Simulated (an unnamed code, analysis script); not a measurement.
# Easy axis and orbital moments of Sr2NiWO6, part 2 of 3

Aim: the energy of Sr2NiWO6 against the direction of its moments, and how it hangs on mesh and method.

unnamed code; PBEsol with U = 6 eV on Ni d (ortho-atomic projectors), PAW set soft_1 (files made for PBE).

So far. Step 2 (Two spin channels first): The run ends ferromagnetic, with a net moment of 2 μB a cell. With one Ni atom carrying the moment, parallel order of its images is forced by the cell, not found.

## (3) Moments along [001], mesh 3×3×3

Level of this step: unnamed-code DFT on spinors with self-consistent spin-orbit coupling, moments typed along an axis; PBEsol+U, PAW set soft_1; PAW set soft_1 (unnamed code).

Spin–orbit coupling ties the moments to the lattice. One self-consistent run is made for each direction, alike in all else, and the energies are subtracted.

Contents of input.yaml:

```yaml
crystal:
  lattice:
    - [-2.77855, 2.77855, 3.95655]
    - [2.77855, -2.77855, 3.95655]
    - [2.77855, 2.77855, -3.95655]
  atoms:
    - { symbol: Sr, position: [0.75, 0.25, 0.5] }
    - { symbol: Sr, position: [0.25, 0.75, 0.5] }
    - { symbol: Ni, position: [0.0, 0.0, 0.0], spin: 1.69, spin_axis: [0.0, 0.0, 1.0] }
    - { symbol: W, position: [0.5, 0.5, 0.0] }
    - { symbol: O, position: [0.227, 0.289, 0.516] }
    - { symbol: O, position: [0.289, 0.773, 0.062] }
    - { symbol: O, position: [0.773, 0.711, 0.484] }
    - { symbol: O, position: [0.711, 0.227, 0.938] }
    - { symbol: O, position: [0.255, 0.255, 0.0] }
    - { symbol: O, position: [0.745, 0.745, 0.0] }
kpoints:
  mp_grid: { grid: [3, 3, 3] }
hamiltonian:
  xc: pbesol
  hubbard:
    projectors: ortho-atomic
    sites: [{ species: Ni, l: d, u_eff: 6.0 }]
  pseudopotentials: { kind: paw_fr, paw: { folder: soft_1 }, xc_functional: pbe }
scf:
  occupations: { method: fermi_dirac, width: 0.05 }
  max_iter: 120
  convergence: { dr2_threshold: 1.0e-08 }
basis:
  ecutwfc: 420.0
magnetization:
  noncollinear: true
  spin_orbit: true
output:
  hubbard: { sites: [{ species: Ni, l: d }, { species: W, l: d }] }
  write_density: true
  write_potential: true
  elf: true
  volumetric_format: npy
```

Started as:

```console
$ dft run input.yaml --threads 1 --pin off --max-ram 2560MiB --backend cpu --events-out ev --progress --plain --runs-dir out
```

Numbers of over 12 decimals in the logs are rounded to 6 here.

The program printed:

```text
[...]
Crystal: 10 atoms, lattice volume = 122.184 Å³
Basis set: ecut = 420 eV, 2421 PW (Γ)
Bands: 108, of which v1, the nominal top of the filled ones, is band 88 counted from 1 (87 counted from 0)
Symmetry: 8 space group operations
[...]
k-points: 6 of 27
Projection manifold: j_resolved (fully-relativistic pseudo-atomic orbitals)
[...]
Starting moments: Σ|m| = 1.69 μB on 1 of 10 sites
[...]
SCF iter   1: F=—  HF=-26457.700296 eV  |F-HF|=—  |Δ(HF+E_count)|=         —  Δρ=2.47e-1  dr2=8.45e1  dr2_m=4.82e0  ethr=3.10e-3  |M|=5.14e-1 ∫|m|=5.31e-1 μB  |m|>n=0.0e0 m-floor=0.0e0 τ_xc=0.0e0 mc-row=0.0e0  β_m=0.30  ⟨swp⟩=8.8  Hψ=3540  notcnv=0  defer=28
[...]
spin=Noncollinear: Kerker preconditioning applied to the charge; magnetization (m_x, m_y, m_z) channels mix plain (no charge-response kernel on spin).
SCF iter   2: F=—  HF=-26447.047107 eV  |F-HF|=—  |Δ(HF+E_count)|=    1.07e1  Δρ=7.76e-2  dr2=1.57e1  dr2_m=3.70e-1  ethr=3.10e-3  |M|=1.94e0 ∫|m|=1.96e0 μB  |m|>n=0.0e0 m-floor=0.0e0 τ_xc=2.6e-5 mc-row=0.0e0  β_m=1.00  ⟨swp⟩=4.0  Hψ=1650  notcnv=0  defer=66
[...]
spin=Noncollinear: Resta preconditioning applied to the charge; magnetization (m_x, m_y, m_z) channels mix plain (no charge-response kernel on spin).
SCF iter   3: F=—  HF=-26444.426740 eV  |F-HF|=—  |Δ(HF+E_count)|=    2.62e0  Δρ=4.58e-2  dr2=4.94e0  dr2_m=5.71e-2  ethr=3.10e-3  |M|=1.99e0 ∫|m|=2.08e0 μB  |m|>n=0.0e0 m-floor=0.0e0 τ_xc=4.9e-4 mc-row=0.0e0  β_m=1.00  ⟨swp⟩=3.0  Hψ=1366  notcnv=0  defer=74
[...]
SCF iter  21: F=-26445.016470 eV  HF=-26445.016470 eV  |F-HF|=1.63e-9  |Δ(HF+E_count)|=  6.95e-10  Δρ=1.60e-6  dr2=2.16e-9  dr2_m=5.48e-11  ethr=1.14e-11  |M|=1.99e0 ∫|m|=2.05e0 μB  |m|>n=0.0e0 m-floor=0.0e0 τ_xc=4.0e-3 mc-row=0.0e0  ⟨swp⟩=3.0  Hψ=1401  notcnv=0
SCF 1 converged in 21 iterations: F = -26445.016470 eV  dr2 = 2.16e-9
[...]
SCF converged after 21 iterations
Magnetization: |M| = 1.9907 μB,  M = (+0.0000, +0.0000, +1.9907) μB
Absolute magnetization: 2.0476 μB (∫|m|, with the PAW one-centre terms)
  site 0: m = (-0.0000, -0.0000, -0.0009) μB, |m| = 0.0009 μB  (R = 1.08 Å)
  site 1: m = (-0.0000, -0.0000, -0.0009) μB, |m| = 0.0009 μB  (R = 1.08 Å)
  site 2: m = (+0.0000, +0.0000, +1.6863) μB, |m| = 1.6863 μB  (R = 0.83 Å)
  site 3: m = (+0.0000, +0.0000, +0.0213) μB, |m| = 0.0213 μB  (R = 0.79 Å)
  site 4: m = (-0.0000, +0.0000, +0.0354) μB, |m| = 0.0354 μB  (R = 0.79 Å)
  site 5: m = (-0.0000, -0.0000, +0.0354) μB, |m| = 0.0354 μB  (R = 0.79 Å)
  site 6: m = (-0.0000, +0.0000, +0.0354) μB, |m| = 0.0354 μB  (R = 0.79 Å)
  site 7: m = (-0.0000, +0.0000, +0.0354) μB, |m| = 0.0354 μB  (R = 0.79 Å)
  site 8: m = (-0.0000, +0.0000, +0.0347) μB, |m| = 0.0347 μB  (R = 0.80 Å)
  site 9: m = (+0.0000, -0.0000, +0.0347) μB, |m| = 0.0347 μB  (R = 0.80 Å)
Free energy (F): -26445.016470 eV
[...]
Internal energy: -26445.016470 eV  (E = F + TS)
E sigma→0 (E₀):  -26445.016470 eV
Fermi energy:    11.656121 eV
[...]
--- Hubbard shell moments (per corrected site; Tr N, ν in electrons; μ in μ_B) ---
  shell 0: Tr N=8.2847  μ_S=(+0.0000, +0.0000, +1.6634)  μ_L=(-0.0000, -0.0000, +0.1803)  μ=(+0.0000, +0.0000, +1.8436)  ν=0.0764 along (+0.000, -0.000, +1.000)
--- Band table (eV; the first three rows and the last of 6) ---
  k-point 0: bands = [... 84 lower, 9.9361, 9.9489, 9.9853, 9.9985, 13.1338, 13.1716, 13.2551, 13.2967, ... 16 higher]
  k-point 1: bands = [... 84 lower, 9.6710, 9.7631, 9.9149, 9.9592, 13.1274, 13.2015, 13.5928, 13.7274, ... 16 higher]
  k-point 2: bands = [... 84 lower, 9.6347, 9.6822, 10.1011, 10.2094, 13.2281, 13.2524, 13.3822, 13.3967, ... 16 higher]
  k-point 5: bands = [... 84 lower, 9.5919, 9.6127, 9.6487, 10.0299, 13.3359, 13.3493, 13.6241, 13.6682, ... 16 higher]
Occupation matrices written to <dir>
--- Occupation matrices: 2 shells (run DFT+U table (ortho-atomic); ε = 9.50e-4) ---
  Ni2 d_3D: site group C4h (4/m)
  Ni2 d_3D spinor Tr n = 8.2847  λ = 0.162 0.168 0.992 0.992 0.993 0.995 0.995 0.995 0.995 0.997  [xy 0.94 (Eg 1.00) E3/2g(1.00) | z2 1.00 (Eg 1.00) E1/2g(1.00) | 3× xz 0.33 (T2g 0.99) E3/2g(0.67) | 4× xz 0.25 (T2g 0.59) E1/2g(0.50) | x2-y2 0.86 (T2g 0.67) E3/2g(1.00)]
  W3 d_5D: site group C4h (4/m)
  W3 d_5D spinor Tr n = 3.8906  λ = 0.368 0.371 0.375 0.377 0.382 0.383 0.402 0.406 0.413 0.414  [x2-y2 0.35 (T2g 0.95) E3/2g(1.00) | xz 0.33 (T2g 1.00) E3/2g(1.00) | z2 0.47 (T2g 0.53) E1/2g(1.00) | x2-y2 0.41 (T2g 0.61) E3/2g(1.00) | 2× xz 0.24 (T2g 0.72) E1/2g(0.50) | z2 0.53 (Eg 0.53) E1/2g(1.00) | xy 0.65 (Eg 0.57) E3/2g(1.00) | 2× z2 0.35 (Eg 0.72) E1/2g(0.50)]
  Tr n, λ and their labels are of the run-group-symmetrised matrices; stabiliser: 8 of 16 elements of G0×{1,Θ} (closed), max defect 3.3e-15 at τ = 2.0e-4
```

Run time: 86 s. Hardware: 1 thread of Arm Neoverse V1, shared host; peak memory 0.82 GiB.

It ends ferromagnetic, with 1.69 μB on the largest site. The orbital moment of Ni no. 3 has a size of 0.18 μB.

Orbital moment of the d or f shell by atom:

```
atom  x (μB)  y (μB)  z (μB)   size
 Ni3   0.000   0.000   0.180  0.180
  W4   0.000   0.000  -0.001  0.001
```

## (4) Moments along [100], mesh 3×3×3

Edit input.yaml of step 3 so:

```diff
@@ -8,3 +8,3 @@
     - { symbol: Sr, position: [0.25, 0.75, 0.5] }
-    - { symbol: Ni, position: [0.0, 0.0, 0.0], spin: 1.69, spin_axis: [0.0, 0.0, 1.0] }
+    - { symbol: Ni, position: [0.0, 0.0, 0.0], spin: 1.69, spin_axis: [1.0, 0.0, 0.0] }
     - { symbol: W, position: [0.5, 0.5, 0.0] }
@@ -35,5 +35 @@
   hubbard: { sites: [{ species: Ni, l: d }, { species: W, l: d }] }
-  write_density: true
-  write_potential: true
-  elf: true
-  volumetric_format: npy
```

The program printed:

```text
[...]
Crystal: 10 atoms, lattice volume = 122.184 Å³
Basis set: ecut = 420 eV, 2421 PW (Γ)
Bands: 108, of which v1, the nominal top of the filled ones, is band 88 counted from 1 (87 counted from 0)
Symmetry: 2 space group operations + 2 with time reversal
[...]
k-points: 10 of 27 (time reversal used)
Projection manifold: j_resolved (fully-relativistic pseudo-atomic orbitals)
[...]
--- Occupation matrices: 2 shells (run DFT+U table (ortho-atomic); ε = 2.29e-3) ---
  Ni2 d_3D: site group C4h (4/m)
[...]
W3 d_5D: site group C4h (4/m)
  W3 d_5D spinor Tr n = 3.8906  λ = 0.369 0.370 0.376 0.377 0.381 0.384 0.403 0.405 0.413 0.415  [2× x2-y2 0.34 (T2g 0.97) E3/2g(0.99) | 2× z2 0.25 (T2g 0.57) E1/2g(0.50) | xz 0.44 (T2g 0.73) E1/2g(0.96) | x2-y2 0.54 (T2g 0.75) E3/2g(0.99) | 2× xy 0.34 (Eg 0.56) E3/2g(0.50) | 2× z2 0.36 (Eg 0.72) E3/2g(0.50)]
[...]
[key lines of the parts left out:]
SCF converged after 20 iterations
Magnetization: |M| = 1.9906 μB,  M = (+1.9906, +0.0035, +0.0000) μB
Free energy (F): -26445.016459 eV
Fermi energy:    11.656346 eV
```

Run time: 2.1 min. Hardware: 1 thread; peak memory 0.9 GiB.

It ends ferromagnetic, with 1.69 μB on the largest site. The orbital moment of Ni no. 3 has a size of 0.18 μB.

## (5) Moments along [110], mesh 3×3×3

Edit input.yaml of step 4 so:

```diff
@@ -8,3 +8,3 @@
     - { symbol: Sr, position: [0.25, 0.75, 0.5] }
-    - { symbol: Ni, position: [0.0, 0.0, 0.0], spin: 1.69, spin_axis: [1.0, 0.0, 0.0] }
+    - { symbol: Ni, position: [0.0, 0.0, 0.0], spin: 1.69, spin_axis: [0.707107, 0.707107, 0.0] }
     - { symbol: W, position: [0.5, 0.5, 0.0] }
```

The program printed:

```text
[...]
Crystal: 10 atoms, lattice volume = 122.184 Å³
Basis set: ecut = 420 eV, 2421 PW (Γ)
Bands: 108, of which v1, the nominal top of the filled ones, is band 88 counted from 1 (87 counted from 0)
Symmetry: 2 space group operations + 2 with time reversal
[...]
k-points: 10 of 27 (time reversal used)
Projection manifold: j_resolved (fully-relativistic pseudo-atomic orbitals)
[...]
k-point 2: bands = [... 84 lower, 9.6351, 9.6821, 10.0983, 10.2123, 13.2299, 13.2517, 13.3742, 13.4026, ... 16 higher]
  k-point 9: bands = [... 84 lower, 9.5957, 9.6127, 9.6443, 10.0277, 13.3328, 13.3522, 13.6389, 13.6519, ... 16 higher]
Occupation matrices written to <dir>
--- Occupation matrices: 2 shells (run DFT+U table (ortho-atomic); ε = 2.13e-3) ---
  Ni2 d_3D: site group C4h (4/m)
[...]
W3 d_5D: site group C4h (4/m)
[...]
[key lines of the parts left out:]
SCF converged after 20 iterations
Magnetization: |M| = 1.9906 μB,  M = (+1.4051, +1.4100, -0.0000) μB
Free energy (F): -26445.016459 eV
Fermi energy:    11.656159 eV
```

Wall time 2.2 min (1 thread); peak memory 0.9 GiB.

It ends ferromagnetic, with 1.69 μB on the largest site. The orbital moment of Ni no. 3 has a size of 0.18 μB.

## (6) Moments along [001], mesh 4×4×4

The anisotropy is a small difference of large sums over k, so the mesh is changed to 4×4×4.

Edit input.yaml of step 5 so:

```diff
@@ -8,3 +8,3 @@
     - { symbol: Sr, position: [0.25, 0.75, 0.5] }
-    - { symbol: Ni, position: [0.0, 0.0, 0.0], spin: 1.69, spin_axis: [0.707107, 0.707107, 0.0] }
+    - { symbol: Ni, position: [0.0, 0.0, 0.0], spin: 1.69, spin_axis: [0.0, 0.0, 1.0] }
     - { symbol: W, position: [0.5, 0.5, 0.0] }
@@ -17,3 +17,3 @@
 kpoints:
-  mp_grid: { grid: [3, 3, 3] }
+  mp_grid: { grid: [4, 4, 4] }
 hamiltonian:
```

The program printed:

```text
[...]
Crystal: 10 atoms, lattice volume = 122.184 Å³
Basis set: ecut = 420 eV, 2421 PW (Γ)
Bands: 108, of which v1, the nominal top of the filled ones, is band 88 counted from 1 (87 counted from 0)
Symmetry: 8 space group operations
[...]
k-points: 14 of 64
Projection manifold: j_resolved (fully-relativistic pseudo-atomic orbitals)
[...]
k-point 2: bands = [... 84 lower, 9.6233, 9.6491, 9.8993, 9.9423, 13.1010, 13.1737, 13.6380, 13.8912, ... 16 higher]
  k-point 13: bands = [... 84 lower, 9.6070, 9.6549, 9.8380, 9.8579, 13.0370, 13.2039, 13.8805, 13.9332, ... 16 higher]
Occupation matrices written to <dir>
--- Occupation matrices: 2 shells (run DFT+U table (ortho-atomic); ε = 4.99e-3) ---
  Ni2 d_3D: site group C4h (4/m)
[...]
W3 d_5D: site group C4h (4/m)
[...]
[key lines of the parts left out:]
SCF converged after 21 iterations
Magnetization: |M| = 1.9907 μB,  M = (-0.0000, +0.0000, +1.9907) μB
Free energy (F): -26445.025734 eV
Fermi energy:    11.744437 eV
```

It took 3 min on 1 thread; peak memory 0.99 GiB.

It ends ferromagnetic, with 1.69 μB on the largest site. The orbital moment of Ni no. 3 has a size of 0.18 μB.

[end of part 2 of 3]

[Logs and program files are shortened in this print: banners, set-up blocks, solver, clock and traceback lines can be left out without a mark of their own.]

[Logs are printed without paths, hosts, clocks, repeated set-up lines and the standing remarks that a program may print on its own settings, such as how far it seeks lower states.]

[Hosts, paths, dates, database ids (printed as entryN), source tags and the programs' standing remarks are cut or masked in the printed files.]
